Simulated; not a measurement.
# SrFe2As2: E(q) by the generalised Bloch theorem

Wanted: E(q) and the moments of SrFe2As2 along a path through the zone.

Calculated with an electronic-structure code; PBE, PAW set soft_1.

## Step 1: The structure

The structure is orthorhombic, space group Fmmm (No. 69). Conventional cell: a = 5.518 Å, b = 5.578 Å, c = 12.296 Å, α = 90.00°, β = 90.00°, γ = 90.00°. Nearest to Sr lie 8 As at 3.24 to 3.27 Å. Fe has 4 As at 2.39 Å nearest. As has 4 Fe at 2.39 Å and 4 Sr at 3.24 to 3.27 Å nearest. Farther neighbours are not listed.

The cell of this run holds 5 atoms, 2 of them with a starting moment; values «a cell» refer to the cell of the run in question.

## Step 2: Collinear start 1: ferro ++

The order that a run ends on hangs on its start, so several orders are typed and the lowest is carried on.

File input.yaml:

```yaml
crystal:
  lattice:
    - [0.0, 2.78915, 6.14825]
    - [2.75875, 0.0, 6.14825]
    - [2.75875, 2.78915, 0.0]
  atoms:
    - { symbol: Sr, position: [0.0, 0.0, 0.0] }
    - { symbol: Fe, position: [0.75, 0.75, 0.75], spin: 2.8 }
    - { symbol: Fe, position: [0.25, 0.25, 0.25], spin: 2.8 }
    - { symbol: As, position: [0.3612, 0.3612, 0.6388] }
    - { symbol: As, position: [0.6388, 0.6388, 0.3612] }
magnetization:
  spin_polarized: true
kpoints:
  mp_grid: { grid: [8, 8, 8] }
hamiltonian:
  xc: pbe
  pseudopotentials: { kind: paw, paw: { folder: soft_1 } }
scf:
  occupations: { method: fermi_dirac, width: 0.05 }
  max_iter: 120
  convergence: { dr2_threshold: 1.0e-08 }
  lower_state_search: "off"
output:
  write_density: true
  write_potential: true
  elf: true
  volumetric_format: npy
```

Command:

```console
> dft run input.yaml --threads 2 --pin off --max-ram 5632MiB --backend cpu --events-out ev --progress --plain --runs-dir out
```

Numbers of over 12 decimals in the logs are rounded to 6 here.

What it wrote:

```text
Engine: dft, aarch64-unknown-linux-gnu
Pseudopotentials: kind: paw
Pseudopotential: Sr, paw, valence charge 10, recommended cutoff 420 eV (normal), soft_1/Sr.paw
Pseudopotential: Fe, paw, valence charge 16, recommended cutoff 420 eV (normal), soft_1/Fe.paw
Pseudopotential: As, paw, valence charge 15, recommended cutoff 420 eV (normal), soft_1/As.paw
Functional definition: PBE
  parameter kappa = 0.804
  parameter beta = 0.066725
  exchange = pbe_x(kappa = kappa, mu = beta*pi^2/3)
  correlation = pbe_c(beta = beta)
Crystal: 5 atoms, lattice volume = 94.616 Å³
Basis set: ecut = 420 eV, 1889 PW (Γ)
Bands: 47, of which v1, the nominal top of the filled ones, is band 36 counted from 1 (35 counted from 0)
Symmetry: 8 space group operations
Space group: Fmmm (ITA 69), of the structure as read, at distance tolerance 4.6e-5 Å
Magnetic group: BNS 69.521 (UNI 619), of the structure as read, at distance tolerance 4.6e-5 Å
k-points: 95 of 512
Non-local potential: Sr, projectors of the file, l = 0: 3, l = 1: 2, l = 2: 2
Non-local potential: Fe, projectors of the file, l = 0: 3, l = 1: 2, l = 2: 3, l = 3: 1
Non-local potential: As, projectors of the file, l = 0: 2, l = 1: 2, l = 2: 3, l = 3: 1
PAW form: soft (Blöchl's): semilocal exchange-correlation on the pseudo side does not see the compensation charge
PAW one-centre angular grid: Sr, 110 points (default); XC on 64 Gauss nodes
PAW one-centre angular grid: Fe, 590 points (default); XC on 64 Gauss nodes
PAW one-centre angular grid: As, 590 points (default); XC on 64 Gauss nodes
Initial density: superposition of atomic densities (chi_scale 0.1, normalization cell, long waves kept (reshape's long-wave potential 0.03 eV rms))
Starting moments: Σ|m| = 5.6 μB on 2 of 5 sites
Initial wavefunctions: pseudopotential atomic-orbital guess
Functional: x = pbe(κ = 0.804, μ = 0.219515), c = pbe(β = 0.066725)
SCF iter   1: F=—  HF=-22221.135724 eV  |F-HF|=—  |Δ(HF+E_count)|=         —  Δρ=8.78e-2 (↑2.61e-2 ↓8.78e-2)  dr2=1.18e1  dr2_m=1.84e0  M=3.489 μB ∫|m|=3.896 μB  β_m=0.30  ethr=3.10e-3  ⟨swp⟩=8.0  Hψ=40019  notcnv=0  defer=14
preconditioner: auto → Kerker (q_TF=auto, 2.607 Å⁻¹)  [metal: Δε(μ)=0.004 eV  Ē_g=9.731 eV  σ=0.050 eV  W_gap=0.02  n_scr=32 (ndim 8)  ℏωp=22.3 eV  f_vac=0.000  D(μ)=5.92/eV (n_scr^D=62)]
spin=Collinear: Kerker preconditioning applied to the charge; magnetization (m = ρ↑ − ρ↓) channel mixes plain (no charge-response kernel on spin).
SCF iter   2: F=—  HF=-22220.399630 eV  |F-HF|=—  |Δ(HF+E_count)|=   7.36e-1  Δρ=4.12e-2 (↑4.12e-2 ↓2.23e-2)  dr2=2.97e0  dr2_m=1.75e-1  M=4.447 μB ∫|m|=4.751 μB  β_m=0.30  ethr=3.10e-3  ⟨swp⟩=3.1  Hψ=18845  notcnv=0  defer=412
SCF iter   3: F=—  HF=-22220.115934 eV  |F-HF|=—  |Δ(HF+E_count)|=   2.84e-1  Δρ=2.23e-2 (↑2.02e-2 ↓2.23e-2)  dr2=9.96e-1  dr2_m=2.37e-1  M=4.056 μB ∫|m|=4.423 μB  β_m=0.30  ethr=3.10e-3  ⟨swp⟩=2.6  Hψ=13743  notcnv=0  defer=419
SCF iter   4: F=—  HF=-22219.835394 eV  |F-HF|=—  |Δ(HF+E_count)|=   2.81e-1  Δρ=8.65e-3 (↑8.55e-3 ↓8.65e-3)  dr2=3.18e-2  dr2_m=5.69e-2  M=4.216 μB ∫|m|=4.561 μB  β_m=1.00  ethr=1.38e-3  ⟨swp⟩=3.4  Hψ=15136  notcnv=0  defer=418
SCF iter   5: F=—  HF=-22219.879974 eV  |F-HF|=—  |Δ(HF+E_count)|=   4.46e-2  Δρ=3.18e-3 (↑3.05e-3 ↓3.18e-3)  dr2=3.99e-2  dr2_m=9.62e-4  M=4.192 μB ∫|m|=4.598 μB  β_m=1.00  ethr=4.42e-5  ⟨swp⟩=2.0  Hψ=18436  notcnv=0  defer=465
SCF iter   6: F=—  HF=-22219.886021 eV  |F-HF|=—  |Δ(HF+E_count)|=   6.05e-3  Δρ=2.81e-3 (↑1.57e-3 ↓2.81e-3)  dr2=4.03e-3  dr2_m=3.69e-3  M=4.108 μB ∫|m|=4.536 μB  β_m=0.30  ethr=4.42e-5  ⟨swp⟩=2.0  Hψ=15456  notcnv=0  defer=465
SCF iter   7: F=—  HF=-22219.885449 eV  |F-HF|=—  |Δ(HF+E_count)|=   5.71e-4  Δρ=3.61e-3 (↑1.72e-3 ↓3.61e-3)  dr2=7.63e-3  dr2_m=5.76e-3  M=4.068 μB ∫|m|=4.498 μB  β_m=0.30  ethr=5.60e-6  ⟨swp⟩=2.0  Hψ=12225  notcnv=0  defer=465
SCF iter   8: F=—  HF=-22219.887641 eV  |F-HF|=—  |Δ(HF+E_count)|=   2.19e-3  Δρ=2.78e-3 (↑2.31e-3 ↓2.78e-3)  dr2=1.61e-3  dr2_m=5.54e-3  M=4.046 μB ∫|m|=4.476 μB  β_m=0.30  ethr=5.60e-6  ⟨swp⟩=2.0  Hψ=15300  notcnv=0  defer=465
SCF iter   9: F=—  HF=-22219.888450 eV  |F-HF|=—  |Δ(HF+E_count)|=   8.09e-4  Δρ=2.94e-3 (↑2.24e-3 ↓2.94e-3)  dr2=1.60e-3  dr2_m=5.76e-3  M=4.019 μB ∫|m|=4.450 μB  β_m=0.30  ethr=2.24e-6  ⟨swp⟩=2.1  Hψ=14308  notcnv=0  defer=465
SCF iter  10: F=—  HF=-22219.889462 eV  |F-HF|=—  |Δ(HF+E_count)|=   1.01e-3  Δρ=2.69e-3 (↑2.33e-3 ↓2.69e-3)  dr2=8.03e-4  dr2_m=5.41e-3  M=3.996 μB ∫|m|=4.428 μB  β_m=0.30  ethr=2.23e-6  ⟨swp⟩=1.5  Hψ=8683  notcnv=0  defer=465
[...]
spin-set hold released at iteration 27 (site moments' squared step at or under half its running peak, from the soft ceiling on): the magnetisation degrees of freedom join the quasi-Newton model from the next iteration; the mixer history was flushed
[...]
SCF iter  66: F=—  HF=-22219.890754 eV  |F-HF|=—  |Δ(HF+E_count)|=   5.55e-3  Δρ=2.78e-3 (↑2.78e-3 ↓2.22e-3)  dr2=4.95e-4  dr2_m=5.11e-3  M=3.970 μB ∫|m|=4.402 μB  ethr=1.51e-7  ⟨swp⟩=8.4  Hψ=47853  notcnv=0
Mixer restart at iter 66: flushing history
iteration 66: the SCF's residuals had fallen too slowly under its mixing. It goes on by minimising its free energy, and can end on another state than longer mixing would; under `scf.algorithm: density_mixing` no SCF does so, but by `scf.convergence.dm_fallback`
SCF iter  67: F=—  HF=-22219.896304 eV  |F-HF|=—  |Δ(HF+E_count)|=   5.55e-3  Δρ=1.52e-3 (↑1.17e-3 ↓1.52e-3)  dr2=2.98e-4  dr2_m=1.55e-3  M=3.659 μB ∫|m|=4.104 μB  ethr=1.51e-7  ⟨swp⟩=5.9  Hψ=61992  notcnv=0
SCF iter  68: F=—  HF=-22219.986414 eV  |F-HF|=—  |Δ(HF+E_count)|=   9.01e-2  Δρ=8.58e-4 (↑8.58e-4 ↓2.42e-4)  dr2=4.79e-4  dr2_m=1.78e-4  M=1.256 μB ∫|m|=1.546 μB  ethr=1.51e-7  ⟨swp⟩=8.1  Hψ=58434  notcnv=0
SCF iter  69: F=—  HF=-22219.986266 eV  |F-HF|=—  |Δ(HF+E_count)|=   1.48e-4  Δρ=2.83e-4 (↑2.75e-4 ↓2.83e-4)  dr2=4.57e-5  dr2_m=6.28e-5  M=1.247 μB ∫|m|=1.531 μB  ethr=1.51e-7  ⟨swp⟩=4.4  Hψ=38000  notcnv=0
SCF iter  70: F=—  HF=-22219.986305 eV  |F-HF|=—  |Δ(HF+E_count)|=   3.86e-5  Δρ=1.00e-4 (↑3.66e-5 ↓1.00e-4)  dr2=5.79e-6  dr2_m=3.51e-6  M=1.230 μB ∫|m|=1.508 μB  ethr=6.35e-8  ⟨swp⟩=4.2  Hψ=42149  notcnv=0
SCF iter  71: F=—  HF=-22219.986306 eV  |F-HF|=—  |Δ(HF+E_count)|=   7.56e-7  Δρ=4.27e-5 (↑4.27e-5 ↓4.22e-5)  dr2=4.45e-7  dr2_m=1.51e-6  M=1.227 μB ∫|m|=1.504 μB  ethr=8.04e-9  ⟨swp⟩=2.9  Hψ=27488  notcnv=0
SCF iter  72: F=—  HF=-22219.986307 eV  |F-HF|=—  |Δ(HF+E_count)|=   1.52e-6  Δρ=7.11e-6 (↑7.11e-6 ↓4.89e-6)  dr2=1.28e-8  dr2_m=3.00e-8  M=1.222 μB ∫|m|=1.498 μB  ethr=6.18e-10  ⟨swp⟩=2.2  Hψ=28053  notcnv=0
SCF iter  73: F=-22219.986307 eV  HF=-22219.986307 eV  |F-HF|=2.58e-10  |Δ(HF+E_count)|=   2.64e-8  Δρ=5.59e-7 (↑2.93e-7 ↓5.59e-7)  dr2=3.89e-10  dr2_m=8.98e-11  M=1.222 μB ∫|m|=1.498 μB  ethr=1.39e-11  ⟨swp⟩=1.2  Hψ=24422  notcnv=0
SCF iter  74: F=-22219.986307 eV  HF=-22219.986307 eV  |F-HF|=2.62e-10  |Δ(HF+E_count)|=  7.28e-12  Δρ=5.59e-7 (↑2.95e-7 ↓5.59e-7)  dr2=3.90e-10  dr2_m=9.09e-11  M=1.222 μB ∫|m|=1.498 μB  ethr=1.00e-12  ⟨swp⟩=1.9  Hψ=28416  notcnv=0
SCF 1 converged in 74 iterations: F = -22219.986307 eV  dr2 = 3.90e-10
  greatest PAW one-centre occupation: 1.000 electrons in one spin orbital (limit 2), on the Fe atom at site 2 (counted from 0), in its partial waves of l = 1
SCF converged after 74 iterations
Magnetization: 1.2219 μB (36.6110 up, 35.3890 down)
Absolute magnetization: 1.4962 μB (∫|ρ↑−ρ↓|, with the PAW one-centre terms)
Spin contamination: 0.0369 ħ² per cell (⟨S²⟩ above its minimum at these occupations)
Per-site moments (μB) at R_I (Å): [(0.00455197, 1.338161), (0.638077, 0.986317), (0.638077, 0.986317), (-0.036075, 0.986317), (-0.036075, 0.986317)]
Free energy (F): -22219.986307 eV
Harris-Foulkes:  -22219.986307 eV  (|F-HF|=2.62e-10)
Internal energy: -22219.944622 eV  (E = F + TS)
E sigma→0 (E₀):  -22219.965464 eV
Entropy (-TS):   -0.041685 eV (-8.337 meV/atom)
Fermi energy:    12.266506 eV
--- Per-component energies (eV) ---
  E_band       = -1083.286245
  E_kinetic    = 1093.901146
  E_local      = -11576.571160  (includes V_loc(G=0)·N_el)
  E_nonlocal   = 28.290365
  E_hartree    = 5441.025274
  E_xc         = -538.484439
  E_vxc        = -589.005744  (∫ρ·V_xc dr)
  E_paw        = -9483.143695  (= ΣΔE_a)
  E_vpaw       = -921.948959  (= ΣTr[D̂ρ^β])
  E_aug_tail   = -0.002152  (compensation charges beyond the density's cutoff)
  E_ewald      = -7184.959961
  E_smearing   = -0.041685  (= −TS)
  E_closure    = 0.000000  (closes the sum)
  Σ components = -22219.986307   (vs F -22219.986307, Δ=0.00e0)
--- Band table (eV; the first three rows and the last of 190) ---
  k-point 0 ↑: bands = [... 32 lower, 11.3207, 11.8447, 11.8928, 11.9411, 12.6636, 12.9965, 14.2375, 14.2893, ... 7 higher]
  k-point 1 ↑: bands = [... 32 lower, 11.2761, 11.7593, 11.7794, 11.8354, 12.7162, 12.7517, 14.0507, 14.0840, ... 7 higher]
  k-point 2 ↑: bands = [... 32 lower, 11.2801, 11.5186, 11.5718, 11.6026, 12.3010, 12.9863, 13.7176, 14.1507, ... 7 higher]
  k-point 94 ↓: bands = [... 32 lower, 11.5496, 12.5087, 12.6144, 12.6772, 12.7162, 13.0753, 13.8237, 14.6525, ... 7 higher]
```

It took 7.8 min on 2 threads of Arm Neoverse V1, shared host; peak memory 2 GiB.

The column dr2 measures how far the density is from self-consistency, as an energy; F and HF (Harris–Foulkes) agree once it is small.

It ends ferromagnetic, with 0.638 μB on the largest site.

## Step 3: Collinear start 2: antiferro +-

input.yaml, the sections that differ from step 2:

```yaml
crystal:
  lattice:
    - [0.0, 2.78915, 6.14825]
    - [2.75875, 0.0, 6.14825]
    - [2.75875, 2.78915, 0.0]
  atoms:
    - { symbol: Sr, position: [0.0, 0.0, 0.0] }
    - { symbol: Fe, position: [0.75, 0.75, 0.75], spin: 2.8 }
    - { symbol: Fe, position: [0.25, 0.25, 0.25], spin: -2.8 }
    - { symbol: As, position: [0.3612, 0.3612, 0.6388] }
    - { symbol: As, position: [0.6388, 0.6388, 0.3612] }
# magnetization, kpoints, hamiltonian, scf: as in step 2
# output: removed
```

What it wrote:

```text
[...]
Crystal: 5 atoms, lattice volume = 94.616 Å³
Basis set: ecut = 420 eV, 1889 PW (Γ)
Bands: 47, of which v1, the nominal top of the filled ones, is band 36 counted from 1 (35 counted from 0)
Symmetry: 4 space group operations
[...]
k-points: 95 of 512 (time reversal used)
[...]
Starting moments: Σ|m| = 5.6 μB on 2 of 5 sites
[...]
Per-site moments (μB) at R_I (Å): [(-1.5352011955782752e-7, 1.338161), (1.760950, 0.986317), (-1.760947, 0.986317), (1.0545255105382749e-8, 0.986317), (1.0545255545101983e-8, 0.986317)]
Free energy (F): -22220.106743 eV
[...]
Internal energy: -22220.067806 eV  (E = F + TS)
E sigma→0 (E₀):  -22220.087275 eV
Entropy (-TS):   -0.038938 eV (-7.788 meV/atom)
Fermi energy:    12.363533 eV
[...]
[key lines of the parts left out:]
SCF converged after 22 iterations
Magnetization: 0.0000 μB (36.0000 up, 36.0000 down)
```

Run time: 96 s. Hardware: 2 threads; peak memory 0.78 GiB.

It ends antiferromagnetic, with 1.76 μB on the largest site.

## Step 4: Which start is lowest

```tsv
typed order	atoms	final state	energy (meV/atom)	largest moment (μB)
ferro ++	5	ferromagnetic	24.09	0.64
antiferro +-	5	antiferromagnetic	0.00	1.76
```

The session goes on from the lowest state with moments found, typed antiferro +-.

Spin moment in the atom's sphere by atom:

```tsv
atom	spin moment in the atom's sphere (μB)
Sr1	0.00
Fe2	1.76
Fe3	-1.76
As4	0.00
As5	0.00
```

Tables count atoms from 1; parts of the log count from 0.

## Step 5: Denser mesh

Levels at the Fermi energy are partly filled, so moments and energy differences can hang on the k-mesh, and the state is solved again on a denser one.

input.yaml, the sections that differ from step 3:

```yaml
crystal:
  lattice:
    - [0.0, 2.78915, 6.14825]
    - [2.75875, 0.0, 6.14825]
    - [2.75875, 2.78915, 0.0]
  atoms:
    - { symbol: Sr, position: [0.0, 0.0, 0.0] }
    - { symbol: Fe, position: [0.75, 0.75, 0.75], spin: 1.76 }
    - { symbol: Fe, position: [0.25, 0.25, 0.25], spin: -1.76 }
    - { symbol: As, position: [0.3612, 0.3612, 0.6388] }
    - { symbol: As, position: [0.6388, 0.6388, 0.3612] }
kpoints:
  mp_grid: { grid: [10, 10, 10] }
basis:
  ecutwfc: 420.0
checkpoint:
  read: start
  write: ck
  compress: false
  write_wavefunctions: false
  write_every: 100000
# magnetization, hamiltonian, scf: as in step 3
```

Command:

```console
> dft run input.yaml --threads 4 --pin off --max-ram 11264MiB --backend cpu --events-out ev --progress --plain --runs-dir out
```

What it wrote:

```text
[...]
Per-site moments (μB) at R_I (Å): [(3.395398495801566e-8, 1.338161), (1.760064, 0.986317), (-1.760067, 0.986317), (1.9783651670684014e-9, 0.986317), (1.9783653585561075e-9, 0.986317)]
Free energy (F): -22220.106019 eV
[...]
Internal energy: -22220.066460 eV  (E = F + TS)
E sigma→0 (E₀):  -22220.086239 eV
Entropy (-TS):   -0.039559 eV (-7.912 meV/atom)
Fermi energy:    12.364752 eV
[...]
[key lines of the parts left out:]
SCF converged after 9 iterations
Magnetization: -0.0000 μB (36.0000 up, 36.0000 down)
```

Elapsed: 48 s, on 4 threads; peak memory 1.1 GiB; 3.2 min of CPU time.

Spin moment in the atom's sphere by atom:

```tsv
atom	spin moment in the atom's sphere (μB)
Sr1	0.00
Fe2	1.76
Fe3	-1.76
As4	0.00
As5	0.00
```

The run ends antiferromagnetic, with a net moment of 0 μB a cell.

Each spiral starts from these moments, tilted 90° from the rotation axis z (a flat spiral); sizes are free, while the program holds flat spirals in their plane. Spin–orbit coupling is switched off, so the energy does not depend on how the axis lies in the crystal. The folder named start holds the saved collinear state, from which each run begins.

The runs on spinors take the mesh 12×12×12.

## Step 6: q = (0, 0, 0)

The reference is the same input at q = 0, so that basis and exchange-correlation form match those at other q. Every q is chosen so that q/2 is a mesh vector: every spiral then samples the k-points of q = 0, and much mesh noise cancels.

input.yaml, the sections that differ from step 5:

```yaml
crystal:
  lattice:
    - [0.0, 2.78915, 6.14825]
    - [2.75875, 0.0, 6.14825]
    - [2.75875, 2.78915, 0.0]
  atoms:
    - { symbol: Sr, position: [0.0, 0.0, 0.0] }
    - { symbol: Fe, position: [0.75, 0.75, 0.75], spin: 1.76, spin_axis: [1.0, 0.0, 0.0] }
    - { symbol: Fe, position: [0.25, 0.25, 0.25], spin: 1.76, spin_axis: [-1.0, 0.0, 0.0] }
    - { symbol: As, position: [0.3612, 0.3612, 0.6388] }
    - { symbol: As, position: [0.6388, 0.6388, 0.3612] }
kpoints:
  mp_grid: { grid: [12, 12, 12] }
magnetization:
  noncollinear: true
  spin_spiral: { q: [0.0, 0.0, 0.0] }
checkpoint:
  read: start
# hamiltonian, scf, basis: as in step 5
```

Command:

```console
> dft run input.yaml --threads 2 --pin off --max-ram 5632MiB --backend cpu --events-out ev --progress --plain --runs-dir out
```

What it wrote:

```text
Warning: checkpoint.read: spin treatment differs: saved collinear, current noncollinear; the saved charge density seeds this run and the saved magnetisation is carried along the axis that this deck's starting moments share; the saved density holds an absolute magnetisation of 4.0e0 μB; saved orbitals and DFT+U occupations are not carried; the saved PAW projector densities are carried along that axis
Warning: checkpoint.read: magnetization.spin_spiral differs: saved none, current q = [0, 0, 0]; the saved state is no spin spiral's: the SCF starts from none of its orbitals and from its density, each atom's moment turned about z as a whole to its place on this deck's spiral. A spiral's own state at q: [0, 0, 0] serves better
[...]
Crystal: 5 atoms, lattice volume = 94.616 Å³
Basis set: ecut = 420 eV, 1889 PW (Γ)
Bands: 88, of which v1, the nominal top of the filled ones, is band 72 counted from 1 (71 counted from 0)
Symmetry: 4 space group operations
k-points: 280 of 1728
Spin spiral: q = (0, 0, 0) of the reciprocal vectors; moments are told in the frame that turns with it, a site's in that at the site
[...]
SCF iter   1: F=—  HF=-22220.106136 eV  |F-HF|=—  |Δ(HF+E_count)|=         —  Δρ=5.52e-5  dr2=1.58e-6  dr2_m=2.21e-7  ethr=2.13e-5  |M|=2.85e-6 ∫|m|=3.98e0 μB  |m|>n=0.0e0 m-floor=0.0e0 τ_xc=1.2e-15 mc-row=0.0e0  β_m=0.30  ⟨swp⟩=2.5  Hψ=146821  notcnv=0  defer=1
[...]
spin=Noncollinear: Kerker preconditioning applied to the charge; magnetization (m_x, m_y, m_z) channels mix plain (no charge-response kernel on spin).
SCF iter   2: F=—  HF=-22220.106142 eV  |F-HF|=—  |Δ(HF+E_count)|=   5.94e-6  Δρ=3.23e-5  dr2=3.00e-7  dr2_m=1.31e-7  ethr=2.20e-9  |M|=7.93e-6 ∫|m|=3.98e0 μB  |m|>n=0.0e0 m-floor=0.0e0 τ_xc=1.1e-8 mc-row=0.0e0  β_m=0.40  ⟨swp⟩=4.1  Hψ=79166  notcnv=0  defer=1
[...]
SCF iter   7: F=-22220.106142 eV  HF=-22220.106142 eV  |F-HF|=2.72e-9  |Δ(HF+E_count)|=   2.48e-8  Δρ=3.29e-6  dr2=4.54e-9  dr2_m=2.34e-9  ethr=1.39e-11  |M|=3.82e-6 ∫|m|=3.98e0 μB  |m|>n=0.0e0 m-floor=0.0e0 τ_xc=3.8e-9 mc-row=0.0e0  ⟨swp⟩=1.0  Hψ=68414  notcnv=0
SCF 1 converged in 7 iterations: F = -22220.106142 eV  dr2 = 4.54e-9
[...]
SCF converged after 7 iterations
Magnetization: |M| = 0.0000 μB,  M = (-0.0000, +0.0000, +0.0000) μB
Absolute magnetization: 3.9818 μB (∫|m|, with the PAW one-centre terms)
  site 0: m = (+0.0000, -0.0000, +0.0000) μB, |m| = 0.0000 μB  (R = 1.34 Å)
  site 1: m = (+1.7603, +0.0000, +0.0000) μB, |m| = 1.7603 μB  (R = 0.99 Å)
  site 2: m = (-1.7603, -0.0000, +0.0000) μB, |m| = 1.7603 μB  (R = 0.99 Å)
  site 3: m = (+0.0000, -0.0000, +0.0000) μB, |m| = 0.0000 μB  (R = 0.99 Å)
  site 4: m = (+0.0000, -0.0000, +0.0000) μB, |m| = 0.0000 μB  (R = 0.99 Å)
Free energy (F): -22220.106142 eV
[...]
Internal energy: -22220.066524 eV  (E = F + TS)
E sigma→0 (E₀):  -22220.086333 eV
Entropy (-TS):   -0.039618 eV (-7.924 meV/atom)
Fermi energy:    12.364234 eV
[...]
```

It took 7.8 min on 2 threads; peak memory 3.2 GiB; 16 min of CPU time.

The largest moment is 1.76 μB, against 1.76 μB in the collinear run.

[end of part 1 of 2]

[Logs and program files are shortened in this print: banners, set-up blocks, solver, clock and traceback lines can be left out without a mark of their own.]

[Logs are printed without paths, hosts, clocks, repeated set-up lines and the standing remarks that a program may print on its own settings, such as how far it seeks lower states.]

[Hosts, paths, dates, database ids (printed as entryN), source tags and the programs' standing remarks are cut or masked in the printed files.]
